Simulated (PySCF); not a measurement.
PySCF job for Si(H)2(vinyl)2 (C₄H₈Si), SMILES [SiH2](C=C)C=C, B3LYP-D3(BJ)/def2-SVP. Geometry optimised at B3LYP-D3(BJ)/def2-SVP. The values are those of a single conformer.

```python
import numpy as np
from pyscf import gto, scf, dft, df
from pyscf.hessian import thermo

mol = gto.M(
    atom='''
    Si   -0.00000000    0.00000000   -0.67462412
    C    -1.47466920    0.46723726    0.38540991
    C    -2.64648553   -0.18281270    0.36209045
    C     1.47466920   -0.46723726    0.38540991
    C     2.64648553    0.18281269    0.36209046
    H    -0.41620447   -1.14706260   -1.53771439
    H     0.41620447    1.14706260   -1.53771439
    H    -1.36878113    1.31567094    1.07581022
    H    -3.48940222    0.10677173    1.00036444
    H    -2.81826923   -1.03867932   -0.30109362
    H     1.36878112   -1.31567092    1.07581022
    H     3.48940222   -0.10677173    1.00036444
    H     2.81826923    1.03867933   -0.30109362
    ''',
    basis='def2-SVP',
    charge=0,
    spin=0,
    max_memory=1600,
    verbose=3,
)
mf = dft.RKS(mol, xc='b3lyp').density_fit(auxbasis='def2-universal-jkfit')
mf.disp = 'd3bj'
mf.grids.level = 3
mf.conv_tol = 1e-11
mf.max_cycle = 100
mf.kernel()

# analytic Hessian; the response equations are solved on a coarser grid
h, args, fine = mf.Hessian(), (mf.mo_energy, mf.mo_coeff, mf.mo_occ), mf.grids
h.max_memory = max(150, 2.5e-5 * df.make_auxmol(mol, mf.with_df.auxbasis).nao * mol.nelec[0] * (mol.nelec[0] + mol.nao))  # MB; small integral blocks
h1ao = h.make_h1(mf.mo_coeff, mf.mo_occ)
mf.grids = dft.Grids(mol).set(level=1).build(with_non0tab=True)
mo1, mo_e1 = h.solve_mo1(*args, h1ao)
mf.grids = fine
hess = h.hess_elec(*args, mo1, mo_e1, h1ao) + h.hess_nuc()
if mf.do_disp():
    hess += h.get_dispersion()
for i in range(mol.natm):  # the analytic DFT Hessian lacks the response of the grid: restore translational invariance
    hess[i, i] -= hess[i].sum(axis=0)
hess = (hess + hess.transpose(1, 0, 3, 2)) / 2
vib = thermo.harmonic_analysis(mol, hess, imaginary_freq=False)
thermo.dump_normal_mode(mol, vib)
th = thermo.thermo(mf, vib['freq_au'][vib['freq_au'] > 0], 298.15, 101325)
thermo.dump_thermo(mol, th)
g0 = mf.nuc_grad_method().set(verbose=0).kernel()

# dipole derivatives [dipole axis, atom, xyz] from the same response
r, irp = mol.intor('int1e_r'), mol.intor('int1e_irp').reshape(3, 3, mol.nao, mol.nao)
sl, dm0, ok = mol.aoslice_by_atom(), np.array(mf.make_rdm1()), []
dmu = np.einsum('a,xt->xat', mol.atom_charges(), np.eye(3))
for a, (_, _, p0, p1) in enumerate(sl):
    dmu[:, a] += 2 * np.einsum('xtij,ij->xt', irp[:, :, :, p0:p1], dm0.reshape(-1, mol.nao, mol.nao).sum(0)[:, p0:p1])
    for u, c, occ, f in [(mo1, mf.mo_coeff, mf.mo_occ, 4)]:
        dmu[:, a] -= f * np.einsum('tui,xuv,vi->xt', u[a], r, c[:, occ > 0], optimize=True)
L = vib['norm_mode']
ir = 974.8801 * (np.einsum('xat,kat->kx', dmu, L) ** 2).sum(1)       # km/mol
apt = np.einsum('xax->a', dmu) / 3
print('mode   freq/cm-1   IR/(km/mol)')
for k, w in enumerate(vib['freq_wavenumber']):
    print(f'{k + 1:4d} {w:11.2f} {ir[k]:13.3f}')
print('max |gradient| / (hartree/bohr):', abs(g0).max())
print('APT charges:', apt.round(4))
```

Output:

```
converged SCF energy = -446.518164193522

WARN: DFTD3 does not support analytical Hessian, using finite difference


WARN: Mole.unit (angstrom) is changed to Bohr

Mode                                 0                   1                   2
Irrep
Freq [cm^-1]                       70.2881             75.1981            184.9050
Reduced mass [au]                   2.9954              2.4693              1.8975
Force const [Dyne/A]                0.0087              0.0082              0.0382
Char temp [K]                     101.1290            108.1933            266.0372
Normal mode                   x     y     z       x     y     z       x     y     z
       0  Si                 0.00  0.00  0.07    0.00  0.06 -0.00   -0.00  0.00  0.08
       1   C                -0.03 -0.05  0.05   -0.05  0.05 -0.06   -0.06  0.08 -0.05
       2   C                -0.07  0.02 -0.12    0.04 -0.11  0.04   -0.01 -0.02 -0.03
       3   C                 0.03  0.05  0.05   -0.05  0.05  0.06    0.06 -0.08 -0.05
       4   C                 0.07 -0.02 -0.12    0.04 -0.11 -0.04    0.01  0.02 -0.03
       5   H                 0.03 -0.01  0.06    0.04  0.05 -0.00   -0.03  0.01  0.08
       6   H                -0.03  0.01  0.06    0.04  0.05  0.00    0.03 -0.01  0.08
       7   H                -0.04 -0.13  0.14   -0.14  0.15 -0.17   -0.20  0.23 -0.21
       8   H                -0.10  0.01 -0.15    0.01 -0.14  0.01   -0.10  0.03 -0.17
       9   H                -0.06  0.10 -0.22    0.14 -0.21  0.15    0.13 -0.17  0.12
      10   H                 0.04  0.13  0.14   -0.14  0.15  0.17    0.20 -0.23 -0.21
      11   H                 0.10 -0.01 -0.15    0.01 -0.14 -0.01    0.10 -0.03 -0.17
      12   H                 0.06 -0.10 -0.22    0.14 -0.21 -0.15   -0.13  0.17  0.12
Mode                                 3                   4                   5
Irrep
Freq [cm^-1]                      272.9681            294.6371            462.8489
Reduced mass [au]                   2.7092              1.9076              1.2214
Force const [Dyne/A]                0.1189              0.0976              0.1542
Char temp [K]                     392.7403            423.9171            665.9365
Normal mode                   x     y     z       x     y     z       x     y     z
       0  Si                -0.00 -0.00 -0.02   -0.06 -0.01 -0.00    0.02  0.01 -0.00
       1   C                -0.07 -0.06 -0.04    0.02  0.06  0.07   -0.03  0.03 -0.07
       2   C                -0.12  0.02  0.06    0.06 -0.02 -0.06   -0.01 -0.01  0.02
       3   C                 0.07  0.06 -0.04    0.02  0.06 -0.07   -0.03  0.03  0.07
       4   C                 0.12 -0.02  0.06    0.06 -0.02  0.06   -0.01 -0.01 -0.02
       5   H                 0.14 -0.05 -0.02   -0.18 -0.18  0.28    0.11 -0.17  0.20
       6   H                -0.14  0.05 -0.02   -0.18 -0.18 -0.28    0.11 -0.17 -0.20
       7   H                -0.03  0.00 -0.12   -0.05  0.03  0.11    0.09 -0.18  0.18
       8   H                -0.07  0.18  0.06   -0.02 -0.14 -0.11    0.14 -0.23  0.31
       9   H                -0.22 -0.04  0.16    0.20  0.01 -0.13   -0.13  0.17 -0.18
      10   H                 0.03 -0.00 -0.12   -0.05  0.03 -0.11    0.09 -0.18 -0.18
      11   H                 0.07 -0.18  0.06   -0.02 -0.14  0.11    0.14 -0.23 -0.31
      12   H                 0.22  0.04  0.16    0.20  0.01  0.13   -0.13  0.17  0.18
Mode                                 6                   7                   8
Irrep
Freq [cm^-1]                      525.0578            603.4451            672.9314
Reduced mass [au]                   1.6937              1.8936              2.9741
Force const [Dyne/A]                0.2751              0.4063              0.7935
Char temp [K]                     755.4413            868.2231            968.1985
Normal mode                   x     y     z       x     y     z       x     y     z
       0  Si                -0.00  0.00 -0.01   -0.09 -0.05 -0.00   -0.00  0.00  0.10
       1   C                -0.09  0.08 -0.03    0.02  0.04 -0.05    0.04 -0.02 -0.12
       2   C                -0.04 -0.02  0.02    0.06  0.01 -0.01    0.04  0.00 -0.01
       3   C                 0.09 -0.08 -0.03    0.02  0.04  0.05   -0.04  0.02 -0.12
       4   C                 0.04  0.02  0.02    0.06  0.01  0.01   -0.04 -0.00 -0.01
       5   H                -0.21  0.08 -0.02    0.02  0.21 -0.38    0.11 -0.05  0.11
       6   H                 0.21 -0.08 -0.02    0.02  0.21  0.38   -0.11  0.05  0.11
       7   H                -0.05 -0.10  0.18    0.14 -0.02 -0.00    0.12 -0.11 -0.03
       8   H                 0.05 -0.26  0.25    0.08 -0.11  0.07    0.19  0.01  0.18
       9   H                -0.09  0.13 -0.16    0.06  0.07 -0.09   -0.13  0.06 -0.05
      10   H                 0.05  0.10  0.18    0.14 -0.02  0.00   -0.12  0.11 -0.03
      11   H                -0.05  0.26  0.25    0.08 -0.11 -0.07   -0.19 -0.01  0.18
[...]
       1   C                -0.08 -0.03  0.01    0.08  0.03 -0.01   -0.12 -0.05  0.01
       2   C                 0.01 -0.00 -0.00   -0.00  0.00  0.00    0.12  0.06 -0.00
       3   C                -0.08 -0.03 -0.01   -0.08 -0.03 -0.01   -0.12 -0.05 -0.01
       4   C                 0.01 -0.00  0.00    0.00 -0.00  0.00    0.12  0.06  0.00
       5   H                -0.01 -0.01  0.00    0.02  0.01  0.00   -0.01 -0.01  0.01
       6   H                -0.01 -0.01 -0.00   -0.02 -0.01  0.00   -0.01 -0.01 -0.01
       7   H                 0.08 -0.01 -0.04   -0.08  0.01  0.04    0.06 -0.04 -0.06
       8   H                 0.27  0.34  0.17   -0.27 -0.34 -0.17   -0.02 -0.13 -0.11
       9   H                 0.41  0.05 -0.15   -0.41 -0.04  0.15   -0.15  0.05  0.11
      10   H                 0.08 -0.01  0.04    0.08 -0.01  0.04    0.06 -0.04  0.06
      11   H                 0.27  0.33 -0.17    0.27  0.34 -0.17   -0.02 -0.13  0.11
      12   H                 0.40  0.05  0.15    0.41  0.05  0.15   -0.15  0.05 -0.11
Mode                                24                  25                  26
Irrep
Freq [cm^-1]                     1669.0917           2202.2616           2204.6762
Reduced mass [au]                   4.5112              1.0291              1.0511
Force const [Dyne/A]                7.4047              2.9407              3.0103
Char temp [K]                    2401.4513           3168.5641           3172.0382
Normal mode                   x     y     z       x     y     z       x     y     z
       0  Si                 0.00  0.00 -0.00    0.00  0.00 -0.03   -0.01 -0.04 -0.00
       1   C                -0.12 -0.05  0.01   -0.00 -0.00 -0.00   -0.00 -0.00 -0.00
       2   C                 0.12  0.06 -0.00   -0.00 -0.00 -0.00    0.00  0.00  0.00
       3   C                 0.12  0.05  0.01    0.00  0.00 -0.00   -0.00 -0.00  0.00
       4   C                -0.12 -0.06 -0.00    0.00  0.00 -0.00    0.00  0.00 -0.00
       5   H                -0.02  0.01 -0.00    0.19  0.54  0.39    0.19  0.53  0.40
       6   H                 0.02 -0.01 -0.00   -0.19 -0.54  0.40    0.19  0.52 -0.40
       7   H                 0.06 -0.04 -0.06    0.01  0.00 -0.00    0.00 -0.01 -0.00
       8   H                -0.01 -0.13 -0.11    0.00  0.00  0.00    0.00  0.00  0.00
       9   H                -0.15  0.05  0.11    0.00 -0.00 -0.00    0.00 -0.00 -0.00
      10   H                -0.06  0.04 -0.06   -0.01 -0.00 -0.00    0.00 -0.01  0.00
      11   H                 0.01  0.13 -0.11   -0.00 -0.00  0.00    0.00  0.00 -0.00
      12   H                 0.15 -0.05  0.11   -0.00  0.00 -0.00    0.00 -0.00  0.00
Mode                                27                  28                  29
Irrep
Freq [cm^-1]                     3108.6391           3108.7491           3122.0492
Reduced mass [au]                   1.0599              1.0599              1.0896
Force const [Dyne/A]                6.0346              6.0352              6.2572
Char temp [K]                    4472.6396           4472.7978           4491.9337
Normal mode                   x     y     z       x     y     z       x     y     z
       0  Si                -0.00 -0.00 -0.00    0.00  0.00 -0.00   -0.00 -0.00 -0.00
       1   C                 0.00 -0.02 -0.02    0.00 -0.02 -0.02   -0.01 -0.04 -0.03
       2   C                -0.04 -0.02  0.00   -0.04 -0.02  0.00    0.02  0.02  0.00
       3   C                 0.00 -0.02  0.02   -0.00  0.02 -0.02   -0.01 -0.04  0.03
       4   C                -0.04 -0.02 -0.00    0.04  0.02  0.00    0.02  0.02 -0.00
       5   H                 0.00  0.00  0.00   -0.00  0.00  0.00    0.00  0.00  0.00
       6   H                 0.00  0.00 -0.00    0.00 -0.00  0.00    0.00  0.00 -0.00
       7   H                 0.03  0.24  0.19    0.03  0.23  0.19    0.06  0.46  0.38
       8   H                 0.35 -0.13 -0.27    0.35 -0.13 -0.27   -0.13  0.05  0.10
       9   H                 0.06  0.32  0.25    0.06  0.32  0.25   -0.04 -0.20 -0.16
      10   H                 0.03  0.23 -0.19   -0.03 -0.23  0.19    0.06  0.46 -0.38
      11   H                 0.35 -0.13  0.27   -0.35  0.13 -0.27   -0.13  0.05 -0.10
      12   H                 0.05  0.32 -0.25   -0.06 -0.32  0.25   -0.04 -0.21  0.16
Mode                                30                  31                  32
Irrep
Freq [cm^-1]                     3122.8509           3199.8462           3199.9561
Reduced mass [au]                   1.0899              1.1168              1.1167
Force const [Dyne/A]                6.2623              6.7374              6.7371
Char temp [K]                    4493.0872           4603.8662           4604.0243
Normal mode                   x     y     z       x     y     z       x     y     z
       0  Si                 0.00 -0.00 -0.00    0.00  0.00 -0.00   -0.00 -0.00 -0.00
       1   C                 0.01  0.04  0.03    0.00  0.01  0.00    0.00  0.01  0.00
       2   C                -0.02 -0.02 -0.00   -0.02  0.04  0.05   -0.02  0.04  0.05
       3   C                -0.01 -0.04  0.03    0.00  0.01 -0.00   -0.00 -0.01  0.00
       4   C                 0.02  0.02 -0.00   -0.02  0.04 -0.05    0.02 -0.04  0.05
       5   H                 0.00 -0.00  0.00   -0.00 -0.00 -0.00    0.00 -0.00 -0.00
       6   H                -0.00  0.00  0.00   -0.00 -0.00  0.00   -0.00  0.00 -0.00
       7   H                -0.06 -0.46 -0.38   -0.01 -0.06 -0.05   -0.01 -0.06 -0.05
       8   H                 0.12 -0.05 -0.10    0.36 -0.12 -0.27    0.36 -0.12 -0.27
       9   H                 0.04  0.20  0.16   -0.08 -0.37 -0.29   -0.08 -0.36 -0.28
      10   H                 0.06  0.46 -0.38   -0.01 -0.06  0.05    0.01  0.06 -0.05
      11   H                -0.12  0.05 -0.10    0.36 -0.12  0.27   -0.36  0.12 -0.27
      12   H                -0.04 -0.20  0.16   -0.08 -0.36  0.28    0.08  0.37 -0.29
temperature 298.1500 [K]
pressure 101325.00 [Pa]
Rotational constants [GHz] 11.70930 1.80777 1.71902
Symmetry number 2
Zero-point energy (ZPE) 0.10149 [Eh]   266463.874 [J/mol]
                           tot       elec      trans        rot        vib
Entropy [J/mol/K]       340.751      0.000    164.034    105.457     71.259
Cv [J/mol/K]            104.029      0.000     12.472     12.472     79.086
Cp [J/mol/K]            112.344      0.000     20.786     12.472     79.086
Internal energy [J/mol]                      3718.434   3718.434 277851.507
Internal energy [Eh]   -446.40950  -446.51816
Enthalpy [J/mol]                             6197.391   3718.434 277851.507
Enthalpy [Eh]          -446.40856
Gibbs free energy [J/mol]                  -42709.411 -27723.569 256605.545
Gibbs free energy [Eh] -446.44725
mode   freq/cm-1   IR/(km/mol)
   1       70.29         0.033
   2       75.20         0.028
   3      184.91         0.305
   4      272.97         0.074
   5      294.64         1.270
   6      462.85         1.373
   7      525.06        12.108
   8      603.45        43.065
   9      672.93        37.961
  10      719.28        32.745
  11      768.88         0.426
  12      867.17       311.941
  13      941.38        87.193
  14      987.48        29.101
  15      987.65        29.715
  16     1015.51         5.471
  17     1017.23        20.431
  18     1040.64        10.464
  19     1044.19         4.709
  20     1275.51         0.052
  21     1276.68         0.242
  22     1420.35        26.376
  23     1420.91         0.253
  24     1666.02        15.737
  25     1669.09         0.321
  26     2202.26        95.178
  27     2204.68       126.009
  28     3108.64        30.453
  29     3108.75         0.211
  30     3122.05         8.270
  31     3122.85         3.541
  32     3199.85        11.521
  33     3199.96        10.354
max |gradient| / (hartree/bohr): 1.911075323419103e-05
APT charges: [ 1.2517 -0.3777 -0.0143 -0.3777 -0.0143 -0.2882 -0.2882  0.0082  0.0219
  0.0242  0.0082  0.0219  0.0242]
```

Self-consistency was reached.
